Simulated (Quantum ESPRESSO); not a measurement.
Cs₂RbTlCl₆, space group I4/mmm (No. 139):

```
Cs2RbTlCl6
1.0
    0.00000     5.80434     5.63193
    5.80434     0.00000     5.63193
    5.80434     5.80434     0.00000
Cs Rb Tl Cl
2 1 1 6
Cartesian
  8.70651   8.70651   8.44790
  2.90217   2.90217   2.81597
  5.80434   5.80434   5.63193
  0.00000   0.00000   0.00000
  2.64181   5.80434   5.63193
  8.96687   5.80434   5.63193
  5.80434   2.64181   5.63193
  5.80434   8.96687   5.63193
  5.80434   5.80434   2.58203
  5.80434   5.80434   8.68183
```
The cell was made here from a computed Materials Project entry: strained by -2 % along the cube axis and by +1 % across it, atoms relaxed (PBE without dispersion, pw.x of a modified build of Quantum ESPRESSO, symmetry kept). The parent is Cs2RbTlCl6 in Fm-3m; whether this form has been observed was not checked. Stability against distortions was not tested.

```json
[
 {"site": "Cs", "Wyckoff letter": "d", "site symmetry": "-4m2"},
 {"site": "Rb", "Wyckoff letter": "b", "site symmetry": "4/mmm"},
 {"site": "Tl", "Wyckoff letter": "a", "site symmetry": "4/mmm"},
 {"site": "Cl1", "Wyckoff letter": "h", "site symmetry": "m2m"},
 {"site": "Cl2", "Wyckoff letter": "e", "site symmetry": "4mm"}
]
```

Cores are frozen. Against all-electron runs on small test molecules, this scheme's |Vzz| missed by −3 to −9 % on Cl. Rb, Tl had no test against all-electron runs. Spin–orbit coupling is left out, a limit on Tl.

**Question.** Where does symmetry force the field gradient to vanish or to be axial, and what does the PAW reconstruction of the field gradient on a scalar-relativistic PBE ground state (Quantum ESPRESSO, JTH datasets) give?

**Answer.** 
```json
[
 {"site": "Cs", "by symmetry": "axial, η = 0 (an axis of order 3 or more)", "Vzz (a.u.)": "under 0.02", "η_Q": "–"},
 {"site": "Rb", "by symmetry": "axial, η = 0 (an axis of order 3 or more)", "Vzz (a.u.)": "-0.104", "η_Q": "0.00"},
 {"site": "Tl", "by symmetry": "axial, η = 0 (an axis of order 3 or more)", "Vzz (a.u.)": "-0.637", "η_Q": "0.00"},
 {"site": "Cl1", "by symmetry": "η is free", "Vzz (a.u.)": "1.299", "η_Q": "0.02"},
 {"site": "Cl2", "by symmetry": "axial, η = 0 (an axis of order 3 or more)", "Vzz (a.u.)": "1.438", "η_Q": "0.00"}
]
```
